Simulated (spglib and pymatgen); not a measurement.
Space group P4/mmm (No. 123); a = b = 4.720 Å, c = 7.630 Å, α = β = γ = 90.00°

```csv
atom,site,symmetry,x,y,z
La,1a,4/mmm,0.0000,0.0000,0.0000
In,4i,2mm.,0.0000,0.5000,0.3071
In,1c,4/mmm,0.5000,0.5000,0.0000
Ir,1b,4/mmm,0.0000,0.0000,0.5000
```

### Question
Which reflections appear in the electron diffraction pattern down [010]?

### Answer
one of each Friedel pair, out to 0.64 1/Å (kinematic intensities, thin crystal, no double diffraction; above 0.5 % of the strongest):

```
hkl     g (1/Å)  d (Å)  I (%)
------  -------  -----  -----
100       0.212  4.720     11
101       0.249  4.014    2.4
1 0 -1    0.249  4.014    2.4
002       0.262  3.815    1.1
102       0.337  2.967    5.9
1 0 -2    0.337  2.967    5.9
003       0.393  2.543     41
200       0.424  2.360    100
103       0.447  2.239    1.7
1 0 -3    0.447  2.239    1.7
004       0.524  1.907     20
104       0.565  1.769    2.4
1 0 -4    0.565  1.769    2.4
203       0.578  1.730     20
2 0 -3    0.578  1.730     20
300       0.636  1.573    1.9
```

The structure is the DFT-relaxed one (GGA, GGA+U or r2SCAN) of Materials Project entry mp-20911. (spglib and pymatgen; tolerance 0.01 Å.)
